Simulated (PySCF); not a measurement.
SMILES O[SiH2][Si](F)(F)F (H3F3OSi2) at its CAM-B3LYP/def2-SVP optimised geometry (Å):

```
9

O     -1.0130    -2.0424     1.3585
Si    -1.1771    -0.4338     1.7325
Si    -0.2467     0.8232     0.0000
F      1.3581     0.8232     0.0000
F     -0.7056     0.1982    -1.4106
F     -0.7051     2.3617     0.0000
H     -1.3581    -2.3617     0.5177
H     -0.4390    -0.1943     2.9927
H     -2.5964    -0.0090     1.8863
```

Computed with CAM-B3LYP/def2-TZVP in PySCF. Cells within 0.4 Å of a nucleus heavier than hydrogen are left out (blank, or x).

Map of the electron localisation function on the plane z = 1.0 Å:

```
|0000000000000000000000000000000|
|0000000000000000000000000000000|
|0000000000000000000000000000000|
|0000000000000000000000000000000|
|0000000000112221000000000000000|
|0000000001234432100000000000000|
|0000000001345543100000000000000|
|0000000001345553100000000000000|
|0000000000234432000000000000000|
|0000000000012221000121100000000|
|0000000000001111001333210000000|
|0000221000134432113454310000000|
|0004664211489985213555310000000|
|0027998533699998312455310000000|
|0059999854699999411344210000000|
|0069999964469999410122100000000|
|0059999863114897400001000000000|
|0037888642001443100000000000000|
|0002433212223321000000000000000|
|0000000013677641000000000000000|
|0000000025678875200000000000000|
|0000000135777886420000000000000|
|000000014687x887531000000000000|
|0000000147887876530000000000000|
|0000000135777765420000000000000|
|0000000023454443210000000000000|
|0000000001122211100000000000000|
|0000000000000000000000000000000|
|0000000000000000000000000000000|
|0000000000000000000000000000000|
|0000000000000000000000000000000|
```
Scale: ten equal steps from 0.000 (start of '0') to 0.993 (end of '9'), in the order '0123456789'; x runs from -4.50 to 4.50, y from -4.50 (bottom) to 4.50 (top).
